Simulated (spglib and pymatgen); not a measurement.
The cell below is in an arbitrary setting: basis, origin, orientation and order of atoms are not standard.

```
CELL_PARAMETERS angstrom
     -0.68599    -6.99561     6.01159
      1.26157    -9.15303    -0.42306
      5.22606    -4.69301    -0.71850
ATOMIC_POSITIONS crystal
  Cl 0.88979 0.91163 0.19978
  Cl 0.20755 0.09387 0.38202
  Cl 0.20755 0.09387 0.85866
  Cl 0.88979 0.91163 0.72314
  Cl 0.73091 0.57051 0.38202
  Cl 0.36643 0.43499 0.19978
  Cu 0.04867 0.00275 0.79090
  Cu 0.04867 0.50275 0.29090
  Rb 0.38200 0.41941 0.70756
  Rb 0.71534 0.58608 0.87423
```

Q: What is the symmetry of this crystal? Give space group, standard cell and sites.

A: Hexagonal, point group 6/mmm, Pearson symbol hP10; the primitive cell holds 10 atoms. Sites, in one of the equivalent choices of origin:

Space group P6₃/mmc (No. 194); a = 7.0606 Å, b = 7.0606 Å, c = 5.9746 Å, α = 90.00°, β = 90.00°, γ = 120.00°

```tsv
atom	site	symmetry	x	y	z
Rb	2d	-6m2	0.6667	0.3333	0.2500
Cu	2a	-3m.	0.0000	0.0000	0.0000
Cl	6h	mm2	0.1589	0.3178	0.2500
```

The structure is the DFT-relaxed one (GGA, GGA+U or r2SCAN) of Materials Project entry mp-569526. Analysis: spglib and pymatgen, 0.01 Å.
